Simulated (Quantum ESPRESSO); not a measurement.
Quantum ESPRESSO 7.5, DFT, PBE, plane waves, SSSP 1.1.2 efficiency PBE: zinc-blende GaAs, atoms displaced (Ga8As8), 16 atoms. Basis and mesh were picked for this test and aren't claimed converged.

cell: 7.99, 7.99, 7.99 Å; 60, 60, 60°
distance to the nearest atom: 2.16 to 2.47 Å
task: scf
k mesh: 2×2×2
ecutwfc: 45 Ry
ecutrho: 360 Ry
occupations: smearing
smearing: gaussian
degauss: 0.005 Ry
conv_thr: 1.6e-08 Ry
tprnfor: true
tstress: false
k-point pools (-nk): 8
diagonalization: david (default)
k-points computed: 8
bands: 86
electrons: 144
G-vectors of the density: 280737
FFT grid: 96×96×96

One run each.

All on 8 ranks. Base settings, kept where nothing else is said: mixing_mode = plain (default), mixing_beta = 0.7 (default), mixing_ndim = 8 (default). The settings tried:
- mixing_mode = TF, mixing_beta = 0.2
- mixing_mode = TF
- mixing_mode = TF, mixing_beta = 0.4
- mixing_mode = local-TF, mixing_beta = 0.4
- mixing_beta = 0.2
- mixing_ndim = 4
- mixing_mode = local-TF, mixing_beta = 0.2
- mixing_mode = TF, mixing_beta = 1
- mixing_beta = 1
- mixing_mode = local-TF, mixing_beta = 0.1
- mixing_beta = 0.1
- mixing_mode = TF, mixing_beta = 0.1
- the base settings
- mixing_mode = local-TF
- mixing_ndim = 2
- mixing_beta = 0.4

Task: Predict which of these converge in the fewest SCF iterations.

Result: Fewest SCF iterations, with those close behind: the base settings (14); mixing_beta = 1 (14); mixing_ndim = 4 (14); mixing_ndim = 2 (15); mixing_mode = TF, mixing_beta = 1 (16); mixing_mode = local-TF (16). Most among those that reach the base run's result: mixing_mode = TF, mixing_beta = 0.1 (58). All converged.

```
setting                                    SCF iterations        end
-----------------------------------------  --------------  ---------
the base settings                                      14  converged
mixing_beta = 1                                        14  converged
mixing_ndim = 4                                        14  converged
mixing_ndim = 2                                        15  converged
mixing_mode = TF, mixing_beta = 1                      16  converged
mixing_mode = local-TF                                 16  converged
mixing_beta = 0.2                                      18  converged
mixing_beta = 0.4                                      19  converged
mixing_mode = local-TF, mixing_beta = 0.4              21  converged
mixing_beta = 0.1                                      24  converged
mixing_mode = local-TF, mixing_beta = 0.2              25  converged
mixing_mode = TF, mixing_beta = 0.2                    29  converged
mixing_mode = TF, mixing_beta = 0.4                    29  converged
mixing_mode = TF                                       29  converged
mixing_mode = local-TF, mixing_beta = 0.1              46  converged
mixing_mode = TF, mixing_beta = 0.1                    58  converged
```

1 planned setting was not run, for want of time.
